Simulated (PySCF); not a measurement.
Gas-phase reaction: 3 CH3SiH3 + C3H6 (cyclic) = 3 ethylsilane

Computed with PySCF (xtb for GFN2) and rigid-rotor harmonic-oscillator thermochemistry at 1 bar. † marks an energy on the PBE0/def2-TZVP geometry and frequencies; other levels use their own. MP2 freezes the core. 6-31G* has spherical d functions here. All species are closed-shell singlets. MP2 isn't extrapolated to the basis-set limit.

```tsv
level	ΔH°(298 K), kJ
GFN2-xTB	-81
HF/6-31G*	-73
HF/def2-TZVP†	___
MP2/def2-SVP†	-85
PBE/def2-SVP	___
PBE0/def2-QZVP†	___
PBE0/def2-TZVP	-72
r2SCAN/def2-TZVP†	___
ωB97X-V/def2-TZVP†	-77
```

Question: Fill in the missing entries.

Answer: 
- HF/def2-TZVP†, ΔH°(298 K), kJ: -62
- PBE/def2-SVP, ΔH°(298 K), kJ: -78
- PBE0/def2-QZVP†, ΔH°(298 K), kJ: -70
- r2SCAN/def2-TZVP†, ΔH°(298 K), kJ: -72
